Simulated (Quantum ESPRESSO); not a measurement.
Field gradients of Tl$_{2}$InGaF$_{6}$ from a PBE PAW density (pw.x of a modified build of Quantum ESPRESSO, JTH datasets) with the all-electron reconstruction of Petrilli and co-workers. The input of pw.x:

```
&CONTROL
  calculation = 'scf'
  prefix = 'x'
  pseudo_dir = './pseudo'
  outdir = './out'
  tprnfor = .true.
/
&SYSTEM
  ibrav = 0
  nat = 10
  ntyp = 4
  ecutwfc = 45
  ecutrho = 180
  occupations = 'fixed'
  nbnd = 51
/
&ELECTRONS
  conv_thr = 1e-11
/
ATOMIC_SPECIES
Tl 204.380 Tl.GGA_PBE-JTH.UPF
In 114.818 In.GGA_PBE-JTH.UPF
Ga 69.723 Ga.GGA_PBE-JTH.UPF
F 18.998 F.GGA_PBE-JTH.UPF
CELL_PARAMETERS angstrom
    0.000000000000     4.535595000000     4.535595000000
    4.535595000000     0.000000000000     4.535595000000
    4.535595000000     4.535595000000     0.000000000000
ATOMIC_POSITIONS crystal
Tl     0.250000000000     0.250000000000     0.250000000000
Tl     0.750000000000     0.750000000000     0.750000000000
In     0.000000000000     0.000000000000     0.000000000000
Ga     0.500000000000     0.500000000000     0.500000000000
F      0.286550000000     0.713450000000     0.713450000000
F      0.713450000000     0.286550000000     0.286550000000
F      0.713450000000     0.286550000000     0.713450000000
F      0.286550000000     0.713450000000     0.286550000000
F      0.713450000000     0.713450000000     0.286550000000
F      0.286550000000     0.286550000000     0.713450000000
K_POINTS automatic
4 4 4 0 0 0
```
The cell comes from the Materials Project (a computed structure). It is Tl2InGaF6 in Fm-3m; whether this form has been observed was not checked. Stability against distortions was not tested.

Vzz is the sum of three terms, each taken along its main axis: the smooth valence density, the ions (nucleus and frozen core) with the augmentation charges of all other spheres, and the all-electron minus smooth density in the atom's own sphere. The split hangs on the datasets.  Cores are frozen. Against all-electron runs on small test molecules, this scheme's |Vzz| missed by −6 to +4 % (−29 % in KF) on F.

```csv
site,smooth valence density,ions and other spheres,own sphere,Vzz (a.u.)
"F (atoms 5, 6, 7, 8, 9, 10)",-0.165,0.331,___,___
```

Question: What belongs in the gaps?

Answer: 
- F (atoms 5, 6, 7, 8, 9, 10), own sphere: 0.766
- F (atoms 5, 6, 7, 8, 9, 10), Vzz (a.u.): 0.932
